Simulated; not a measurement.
**Rh(111) / 1 layer Cu(111) / Rh(111): resistance against film thickness**

How does the resistance across the layers grow with the film in Rh(111) / 1 layer Cu(111) / Rh(111)?

Calculated with an electronic-structure code; plane-wave DFT, LDA, PAW files; ballistic transport by layer matching (Landauer), zero bias; PAW set soft_1, in the first sound run; inputs show where later runs differ.

## Step 1: The starting structure

The cell holds 9 atoms: 8 Rh and 1 Cu. Cell: a = 2.689 Å, b = 2.689 Å, c = 19.451 Å, α = 90.0°, β = 90.0°, γ = 120.0°. It derives from Rh and Cu. Regions: lead, 8 atoms (8 Rh); films, 1 atom (1 Cu). The structure is stacked along c, and the current runs across the ab planes.

## Step 2: With 1 layer

The film is laid into the lead at the lead's in-plane lattice, and the cell closes on the lead's own image. The mesh across the current, 32×32, is finer than the density's, because channels open and close sharply across the zone. Energies from -1 to 1 eV in steps of 0.036 eV cover the slope of the Fermi function at 300 K, so the program can form a conductance.

Contents of input.yaml:

```yaml
crystal:
  lattice:
    - [2.6891977995, 0.0, 0.0]
    - [-1.3445988998, 2.3289136102, 0.0]
    - [0.0, 0.0, 19.4514741548]
  atoms:
    - { symbol: Rh, position: [0.0, 0.0, 0.0564409872] }
    - { symbol: Rh, position: [0.3333333333, 0.6666666667, 0.1693229617] }
    - { symbol: Rh, position: [0.6666666667, 0.3333333333, 0.2822049362] }
    - { symbol: Rh, position: [0.0, 0.0, 0.3950869106] }
    - { symbol: Cu, position: [0.3333333333, 0.6666666667, 0.5] }
    - { symbol: Rh, position: [0.6666666667, 0.3333333333, 0.6049130894] }
    - { symbol: Rh, position: [0.0, 0.0, 0.7177950638] }
    - { symbol: Rh, position: [0.3333333333, 0.6666666667, 0.8306770383] }
    - { symbol: Rh, position: [0.6666666667, 0.3333333333, 0.9435590128] }
kpoints:
  mp_grid: { grid: [16, 16, 2] }
hamiltonian:
  xc: lda
  pseudopotentials: { kind: paw, paw: { folder: soft_1 }, xc_functional: pbe }
scf:
  occupations: { method: fermi_dirac, width: 0.1 }
output:
  transmission: { leads: [[0, 1]], kmesh: [32, 32], e_range: [-1.0, 1.0], de: 0.036 }
  write_potential: true
  write_density: true
  volumetric_format: npy
  elf: true
```

On the command line:

```bash
$ dft run input.yaml --threads 4 --pin off --max-ram 8192MiB --backend cpu --events-out ev --progress --plain --runs-dir out
```

Numbers of over 12 decimals in the logs are rounded to 6 here.

The program printed:

```text
Engine: dft, aarch64-unknown-linux-gnu
Pseudopotentials: kind: paw
Pseudopotential: Rh, paw, valence charge 17, recommended cutoff 420 eV (normal), soft_1/Rh.paw
Pseudopotential: Cu, paw, valence charge 19, recommended cutoff 420 eV (normal), soft_1/Cu.paw
Functional definition: SPW92
  exchange = slater_x
  correlation = pw_c
Crystal: 9 atoms, lattice volume = 121.823 Å³
Basis set: ecut = 420 eV, 2411 PW (Γ)
Bands: 93, of which v1, the nominal top of the filled ones, is band 78 counted from 1 (77 counted from 0)
Symmetry: 12 space group operations
Space group: P-3m1 (ITA 164), of the structure as read, at distance tolerance 5.0e-5 Å
k-points: 60 of 512
Non-local potential: Rh, projectors of the file, l = 0: 3, l = 1: 2, l = 2: 2, l = 3: 1
Non-local potential: Cu, projectors of the file, l = 0: 3, l = 1: 2, l = 2: 3, l = 3: 1
PAW form: soft (Blöchl's): semilocal exchange-correlation on the pseudo side does not see the compensation charge
PAW frozen core: Rh, regenerated for the run's functional, and the local potential with it (the file was generated under x = pbe(κ = 0.804, μ = 0.219515), c = pbe(β = 0.066725))
PAW frozen core: Cu, regenerated for the run's functional, and the local potential with it (the file was generated under x = pbe(κ = 0.804, μ = 0.219515), c = pbe(β = 0.066725))
PAW one-centre angular grid: Rh, 590 points (default); XC on 64 Gauss nodes
PAW one-centre angular grid: Cu, 590 points (default); XC on 64 Gauss nodes
Initial density: superposition of atomic densities (chi_scale 0.1, normalization cell, long waves of neutral atoms (reshape's long-wave potential 4.79 eV rms, cloud 2.74 Å wide))
Initial wavefunctions: pseudopotential atomic-orbital guess
Functional: x = slater, c = lda
SCF iter   1: F=—  HF=-56792.358084 eV  |F-HF|=—  |Δ(HF+E_count)|=         —  Δρ=1.40e-1  dr2=5.31e1  ethr=3.10e-3  ⟨swp⟩=5.2  Hψ=16844  notcnv=0  defer=42
preconditioner: auto → Kerker (q_TF=auto, 2.840 Å⁻¹)  [metal: Δε(μ)=0.003 eV  Ē_g=6.987 eV  σ=0.100 eV  W_gap=0.01  n_scr=46 (ndim 8)  ℏωp=30.7 eV  f_vac=0.000  D(μ)=8.70/eV (n_scr^D=112)]
SCF iter   2: F=—  HF=-56786.596549 eV  |F-HF|=—  |Δ(HF+E_count)|=    5.76e0  Δρ=6.37e-2  dr2=1.51e1  ethr=3.10e-3  ⟨swp⟩=2.1  Hψ=9913  notcnv=0  defer=110
SCF iter   3: F=—  HF=-56785.117675 eV  |F-HF|=—  |Δ(HF+E_count)|=    1.48e0  Δρ=1.16e-2  dr2=9.15e-1  ethr=3.10e-3  ⟨swp⟩=2.1  Hψ=9475  notcnv=0  defer=131
SCF iter   4: F=—  HF=-56785.086916 eV  |F-HF|=—  |Δ(HF+E_count)|=   3.08e-2  Δρ=1.58e-2  dr2=2.48e-1  ethr=5.90e-4  ⟨swp⟩=2.0  Hψ=7585  notcnv=0  defer=137
SCF iter   5: F=—  HF=-56785.051688 eV  |F-HF|=—  |Δ(HF+E_count)|=   3.52e-2  Δρ=4.45e-3  dr2=1.01e-1  ethr=1.60e-4  ⟨swp⟩=2.0  Hψ=10855  notcnv=0  defer=138
SCF iter   6: F=—  HF=-56785.049464 eV  |F-HF|=—  |Δ(HF+E_count)|=   2.22e-3  Δρ=1.95e-3  dr2=2.40e-2  ethr=6.51e-5  ⟨swp⟩=1.0  Hψ=5777  notcnv=0  defer=138
SCF iter   7: F=—  HF=-56785.048852 eV  |F-HF|=—  |Δ(HF+E_count)|=   6.12e-4  Δρ=1.36e-3  dr2=1.15e-2  ethr=1.55e-5  ⟨swp⟩=1.0  Hψ=5438  notcnv=0  defer=138
SCF iter   8: F=—  HF=-56785.048534 eV  |F-HF|=—  |Δ(HF+E_count)|=   3.17e-4  Δρ=2.89e-4  dr2=6.30e-4  ethr=7.41e-6  ⟨swp⟩=1.0  Hψ=5470  notcnv=0  defer=138
SCF iter   9: F=—  HF=-56785.048544 eV  |F-HF|=—  |Δ(HF+E_count)|=   1.02e-5  Δρ=1.66e-4  dr2=9.05e-5  ethr=4.06e-7  ⟨swp⟩=2.0  Hψ=6031  notcnv=0  defer=138
SCF iter  10: F=—  HF=-56785.048547 eV  |F-HF|=—  |Δ(HF+E_count)|=   2.76e-6  Δρ=2.22e-5  dr2=3.56e-6  ethr=5.84e-8  ⟨swp⟩=1.0  Hψ=5459  notcnv=0  defer=138
SCF iter  11: F=—  HF=-56785.048547 eV  |F-HF|=—  |Δ(HF+E_count)|=   2.44e-8  Δρ=1.25e-5  dr2=1.04e-6  ethr=2.29e-9  ⟨swp⟩=1.2  Hψ=5481  notcnv=0  defer=138
SCF iter  12: F=-56785.048547 eV  HF=-56785.048547 eV  |F-HF|=9.20e-8  |Δ(HF+E_count)|=   1.06e-8  Δρ=4.15e-6  dr2=9.69e-8  ethr=6.45e-11  ⟨swp⟩=6.8  Hψ=13830  notcnv=0
SCF 1 converged in 12 iterations: F = -56785.048547 eV  dr2 = 9.69e-8
  greatest PAW one-centre occupation: 1.000 electrons in one spin orbital (limit 2), on the Cu atom at site 4 (counted from 0), in its partial waves of l = 0
transmission: 357 of 3570 steps passed
transmission: 714 of 3570 steps passed
[...]
transmission: 3570 of 3570 steps passed
SCF converged after 12 iterations
Free energy (F): -56785.048547 eV
Harris-Foulkes:  -56785.048547 eV  (|F-HF|=9.20e-8)
Internal energy: -56784.669886 eV  (E = F + TS)
E sigma→0 (E₀):  -56784.859216 eV
Entropy (-TS):   -0.378661 eV (-42.073 meV/atom)
Fermi energy:    21.423663 eV
--- Per-component energies (eV) ---
  E_band       = -1065.229791
  E_kinetic    = 4561.258463
  E_local      = -17094.768921  (includes V_loc(G=0)·N_el)
  E_nonlocal   = 3324.484961
  E_hartree    = 6666.496586
  E_xc         = -1674.794956
  E_vxc        = -2112.845603  (∫ρ·V_xc dr)
  E_paw        = -29585.558464  (= ΣΔE_a)
  E_vpaw       = -3076.343529  (= ΣTr[D̂ρ^β])
  E_aug_tail   = 0.000931  (compensation charges beyond the density's cutoff)
  E_ewald      = -22987.218001
  E_core_change = 5.429516  (= ΣΔE_core)
  E_smearing   = -0.378661  (= −TS)
  E_closure    = 0.000000  (closes the sum)
  Σ components = -56785.048547   (vs F -56785.048547, Δ=0.00e0)
--- Band table (eV; the first three rows and the last of 60) ---
  k-point 0: bands = [... 74 lower, 20.4004, 20.4004, 20.4670, 20.4670, 20.5758, 20.5758, 21.0424, 21.0424, ... 11 higher]
  k-point 1: bands = [... 74 lower, 20.3892, 20.4380, 20.4380, 20.5177, 20.6115, 20.6747, 20.6747, 20.8918, ... 11 higher]
  k-point 2: bands = [... 74 lower, 20.3539, 20.3720, 20.4788, 20.5151, 20.6187, 20.6986, 20.7193, 20.8395, ... 11 higher]
  k-point 59: bands = [... 74 lower, 21.2452, 21.5152, 21.6312, 21.6589, 21.7378, 21.7843, 21.9392, 25.4612, ... 11 higher]
--- Transmission ---
  basis      : 55 plane waves across, 35 finite elements along
  points     : 102, standing for a mesh of 32 x 32
  filling    : by the input's occupations and mesh, since the crystals that have channels conduct as metals do. If one of these is a semiconductor, that mesh has misplaced its level
  energies   : 56 from -1.000000 to 0.980000 eV about the Fermi level, 0.036000 eV apart; the leads are filled to 0.000000 eV, and channels, transmission and decay are at 0.008000 eV
  crystal 0  : Rh1, at the sites [0, 1], period 2.1957 Å, over 17.57 Å; its Hamiltonian steps by up to 9.1 meV
    offset         : up to 0.0000 Å between an atom of the period and one for which it stands
    filled         : 12.2 meV under the level at which it is neutral
    channels       : 1.816406e0 a spin
    conductance    : 2.2215e15 S/m² at 300 K; may be off by some 0.0 % by where its bands' edges are placed, 3.0 % from the k-mesh, 0.2 % from the distance to neutral
    slowest decay  : 0.0701 /Å at (0.4062, 0.1562)
  junction   : crystal 0 to crystal 0, 0.70 to 17.95 Å
    transmission   : 1.066697e0 a spin
    conductance    : 1.3074e15 S/m² at 300 K (1.2973e15 on every other point, 1.3027e15 on every other energy)
    error estimate : 0.4 % from the energy spacing and 1.2 % from band edges of the leads and from resonances (wavevectors taken as independent; lower de), 2.4 % from the k-mesh, 5.4 % from the steps of its leads' Hamiltonians or their offsets (lay more layers), 0.1 % from the distance to neutral
    resistance     : 3.1470e-4 Ω µm² beyond half of each lead's own
```

Wall time 2 min (4 threads of Arm Neoverse V1, shared host); peak memory 0.81 GiB.

Numbers from this step:

| Quantity | Value |
| --- | --- |
| free energy | -56785.0485 eV |
| energy at zero smearing | -56784.8592 eV |
| Fermi energy | 21.42 eV |
| cell area | 6.263 Å² |
| step of the lead's potential | 9.1 meV |
| ballistic conductance of the lead | 2.22e15 S/m² |
| estimated errors of the lead's conductance | 0, 3, 0.2 % (band edges, k-mesh, distance from neutral) |
| lead conductance per cell | 1.796 G₀ |
| conductance of the junction | 1.31e15 S/m² |
| junction conductance per cell | 1.057 G₀ |
| estimated errors of the junction's conductance | 0.4, 1.2, 2.4, 5.4, 0.1 % (energy step, band edges, k-mesh, leads' steps, distance from neutral) |
| area resistance that the stack adds (contact term taken off, spin by spin) | 0.3147 fΩ m² |

Per spin. Transmission, zone mean against energy, zero at the Fermi level:

energy (eV), transmission, zone mean and a bar from the least value:
```
   -1.000       0.91 ######################
   -0.892       0.93 #######################
   -0.820       0.93 #######################
   -0.712       0.96 #########################
   -0.640       1.00 ##########################
   -0.532       1.01 ###########################
   -0.424       1.02 ###########################
   -0.352       0.99 ##########################
   -0.244       1.02 ###########################
   -0.136       1.03 ############################
   -0.064       1.04 #############################
    0.008       1.07 ##############################
    0.044       1.05 #############################
    0.116       1.04 #############################
    0.224       1.04 ############################
    0.332       1.00 ###########################
    0.404       0.94 #######################
    0.512       0.82 #################
    0.620       0.64 #######
    0.692       0.57 ###
    0.800       0.52 #
    0.872       0.51 
    0.980       0.52 #
```

Per spin. Open channels, zone mean, lead against energy, zero at the Fermi level:

energy (eV), open channels, zone mean, lead and a bar from the least value:
```
   -1.000       1.80 #########################
   -0.964       1.79 #########################
   -0.892       1.75 ########################
   -0.856       1.74 ########################
   -0.784       1.69 #######################
   -0.748       1.73 ########################
   -0.676       1.73 ########################
   -0.640       1.72 ########################
   -0.568       1.71 #######################
   -0.532       1.73 ########################
   -0.460       1.71 #######################
   -0.424       1.69 #######################
   -0.352       1.68 #######################
   -0.316       1.68 #######################
   -0.244       1.70 #######################
   -0.208       1.69 #######################
   -0.136       1.74 ########################
   -0.100       1.75 ########################
   -0.028       1.80 ##########################
    0.008       1.82 ##########################
    0.080       1.82 ##########################
    0.116       1.82 ##########################
    0.188       1.87 ###########################
    0.224       1.90 ############################
    0.296       1.95 #############################
    0.332       2.00 ##############################
    0.404       1.97 #############################
    0.440       2.00 ##############################
    0.512       1.92 ############################
    0.548       1.75 ########################
    0.620       1.50 ###################
    0.656       1.44 #################
    0.728       1.23 #############
    0.764       1.10 ##########
    0.836       0.98 #######
    0.872       0.93 ######
    0.944       0.80 ###
    0.980       0.66
```

Transmission over k1 and k2. At 0.0080 eV from the Fermi level.

Ten even steps from '0' (0.00) to '9' (1.67), each cell a mean:
```
77566655555567648737535555555364
46656875555557766466501455554026
66577886678766888757654456455345
56678987677776688987655556335555
55566767766666677776655555555555
55557767776666667766775555554455
55558766666666666666677655554045
66557766666666666666667865565225
56776666666666666666666666776566
56578867666666677666666767885635
87757967766666699866666777797568
77356897776666668866666667698754
45566876666666666666666666667767
65446665676666666666666666676666
55204555568766666666666666678555
55534555556776677666666777677555
55556555555566677766666777666555
55554345555567897766666667797766
65546436545567678976788866997766
55104555531156656787666666787557
55624555555157358457655555575665
87456555555566388756655555566638
```
Columns: k1 (b1) from -0.5 to 0.469; rows upwards: k2 (b2) from -0.5 to 0.469.

Open channels over k1 and k2. At 0.0080 eV from the Fermi level.

Ten even steps from '0' (0.00) to '9' (3.00), each cell a mean:
```
88768633333358669866323333333256
46766653333336667664301333333014
58669989689968989768633356466333
34469868689988868886433334464333
33339866677777666698333333366333
33338686666666666668663333334333
33339996666666666667898433333023
44338896666666666666689843344113
48559696666666666666667868668355
76669866666666677666666668876667
98869866666666699866666666698689
88666877666666668866666666679666
46648679686666666666666666879668
53226533579766666666666666977336
33103333369986666666666666999333
33323333334878666666666666979333
33336433333348866666666666688333
33334633333337977678899867679633
43336656433368689898699869899668
43104434431045667777444444777667
76413333333136679667433333367687
98635333333354699865633333347469
```
Columns: k1 (b1) from -0.5 to 0.469; rows upwards: k2 (b2) from -0.5 to 0.469.

Electrostatic potential energy in the ca plane at fractional y = 0.667, with atoms of Rh and Cu within 0.2 Å of it. With pseudopotentials it is smooth inside the atoms' cores, unlike the true potential.

Values in eV, 5 rows by 16 columns, each cell a mean:
```
 -6  17  20  21   4   5   9   0  22  22  12  -2  15  -5  20  19
  6  19   4  14  11  12  15   9  17  12  16   7  19   6  19   1
 21  18 -35 -10  21  22  23  21  -4 -25  20  21  23  21  11 -41
 22  17 -41 -15  22  23  23  22  -9 -32  20  22  24  22   9 -47
 11  19  -9   7  16  17  18  13  12   2  18  14  20  11  17 -13
```
Columns run along c (16.0 Å, from fractional 0.04 to 0.86 of the cell; values clipped at the 3rd and 97th percentile), rows up along a (2.7 Å). Atoms in or near the plane, at fractional coordinates: Rh at (0.17, 0.33), Cu at (0.50, 0.33), Rh at (0.83, 0.33).

Valence density in the ca plane at fractional y = 0.667, with atoms of Rh and Cu within 0.2 Å of it. It is the smooth field of the valence electrons, not physical close to the nuclei.

Ten steps, logarithmic in the rise over the least value, from '0' (0 e/Å³) to '9' (45 e/Å³), each cell a mean:
```
23210001000123210123310000000233101233100011
23210001000123210123210000000233101233100011
12110123210012210012110012100122100122100132
01000245531001000001000255310011000011001455
00001367641000000000001489620000000000002576
00001367641000000000001489620000000000002576
01000256531001000001000256410010000011002455
12110123210012100012110012100121100122100233
```
Columns run along c (16.0 Å, from fractional 0.04 to 0.86 of the cell), rows up along a (2.7 Å). Atoms in or near the plane, at fractional coordinates: Rh at (0.17, 0.33), Cu at (0.50, 0.33), Rh at (0.83, 0.33).

ELF in the ca plane at fractional y = 0.667, with atoms of Rh and Cu within 0.2 Å of it. It is the smooth field of the valence electrons, not physical close to the nuclei.

Ten even steps from '0' (0.15) to '9' (0.74), each cell a mean:
```
24411111111134311124421100011343211244211111
24411111111134311124421100011343211244211111
12211123311123211112211000001122111122111233
11111268741111100011111000001111000111112577
11111489951111100011220037101211000111213799
11111489951111100011220047101211000111113799
11111268741111100011110001001111000111112688
12211134311112211112211000001122111122111244
```
Columns run along c (16.0 Å, from fractional 0.04 to 0.86 of the cell), rows up along a (2.7 Å). Atoms in or near the plane, at fractional coordinates: Rh at (0.17, 0.33), Cu at (0.50, 0.33), Rh at (0.83, 0.33).

The lead's potential steps by 9.1 meV from period to period, small in itself. The program estimates the junction's conductance to 2.4 % from the k-mesh, 0.1 % from the leads' distance from neutral and 5.4 % from their steps.

By hand: 1/G − 1/G_lead = 1/1.307 − 1/2.221 = 0.315 fΩ m² with G in 10¹⁵ S/m².

## Step 3: With 3 layers, k-mesh 16×16×1, film layers 3

The stack now holds 3 film layers; the k-mesh follows the cell, and the energies span -0.27 to 0.27 eV.

System of this step: Rh(111) / 3 layers Cu(111) / Rh(111). The cell holds 12 atoms: 9 Rh and 3 Cu. Cell: a = 2.689 Å, b = 2.689 Å, c = 25.419 Å, α = 90.0°, β = 90.0°, γ = 120.0°. It derives from Rh and Cu. Regions: lead, 9 atoms (9 Rh); films, 3 atoms (3 Cu). The structure is stacked along c, and the current runs across the ab planes.

Contents of input.yaml:

```yaml
crystal:
  lattice:
    - [2.6891977995, 0.0, 0.0]
    - [-1.3445988998, 2.3289136102, 0.0]
    - [0.0, 0.0, 25.4186103331]
  atoms:
    - { symbol: Rh, position: [0.0, 0.0, 0.0431912048] }
    - { symbol: Rh, position: [0.3333333333, 0.6666666667, 0.1295736144] }
    - { symbol: Rh, position: [0.6666666667, 0.3333333333, 0.215956024] }
    - { symbol: Rh, position: [0.0, 0.0, 0.3023384335] }
    - { symbol: Cu, position: [0.3333333333, 0.6666666667, 0.3826226906] }
    - { symbol: Cu, position: [0.6666666667, 0.3333333333, 0.4568087952] }
    - { symbol: Cu, position: [0.0, 0.0, 0.5309948998] }
    - { symbol: Rh, position: [0.3333333333, 0.6666666667, 0.6112791569] }
    - { symbol: Rh, position: [0.6666666667, 0.3333333333, 0.6976615665] }
    - { symbol: Rh, position: [0.0, 0.0, 0.784043976] }
    - { symbol: Rh, position: [0.3333333333, 0.6666666667, 0.8704263856] }
    - { symbol: Rh, position: [0.6666666667, 0.3333333333, 0.9568087952] }
kpoints:
  mp_grid: { grid: [16, 16, 1] }
hamiltonian:
  xc: lda
  pseudopotentials: { kind: paw, paw: { folder: soft_1 }, xc_functional: pbe }
scf:
  occupations: { method: fermi_dirac, width: 0.1 }
output:
  transmission:
    leads: [[0, 1]]
    kmesh: [32, 32]
    e_range: [-0.27, 0.27]
    de: 0.036
  write_potential: true
  write_density: true
  volumetric_format: npy
```

The program printed:

```text
[...]
Crystal: 12 atoms, lattice volume = 159.194 Å³
Basis set: ecut = 420 eV, 3175 PW (Γ)
Bands: 126, of which v1, the nominal top of the filled ones, is band 105 counted from 1 (104 counted from 0)
Symmetry: 12 space group operations
[...]
k-points: 30 of 256
[...]
--- Transmission ---
  basis      : 55 plane waves across, 45 finite elements along
  points     : 102, standing for a mesh of 32 x 32
[...]
filled         : 11.2 meV under the level at which it is neutral
    channels       : 1.804688e0 a spin
[...]
slowest decay  : 0.0581 /Å at (0.4062, 0.1875)
  junction   : crystal 0 to crystal 0, -0.70 to 22.52 Å
    transmission   : 7.291620e-1 a spin
[...]
resistance     : 6.7166e-4 Ω µm² beyond half of each lead's own
[key lines of the parts left out:]
SCF converged after 13 iterations
Free energy (F): -76174.969994 eV
Fermi energy:    20.646107 eV
```

Wall time 62 s (4 threads); peak memory 0.91 GiB.

This step gave:

* free energy: -76174.9700 eV
* energy at zero smearing: -76174.7440 eV
* Fermi energy: 20.65 eV
* step of the lead's potential: 2.4 meV
* conductance of the junction: 8.92e14 S/m²
* junction conductance per cell: 0.7207 G₀
* estimated errors of the junction's conductance: 0.3, 0.2, 2.7, 0.6, 0.2 % (energy step, band edges, k-mesh, leads' steps, distance from neutral)
* area resistance that the stack adds (contact term taken off, spin by spin): 0.6717 fΩ m²

Per spin. Table of transmission, zone mean by energy, zero at the Fermi level:

```tsv
energy (eV)	transmission, zone mean
-0.270	0.688
-0.234	0.702
-0.198	0.697
-0.162	0.681
-0.126	0.709
-0.090	0.709
-0.054	0.704
-0.018	0.720
0.018	0.729
0.054	0.727
0.090	0.728
0.126	0.712
0.162	0.710
0.198	0.719
0.234	0.717
0.270	0.706
```

The conductance of the junction is 8.9e14 S/m², 32 % under the 1.3e15 S/m² of the last finished run.

(Continued in part 2 of 2.)

[Logs are printed without paths, hosts, clocks, repeated set-up lines and the standing remarks that a program may print on its own settings, such as how far it seeks lower states.]

[Hosts, paths, dates, database ids (printed as entryN), source tags and the programs' standing remarks are cut or masked in the printed files.]
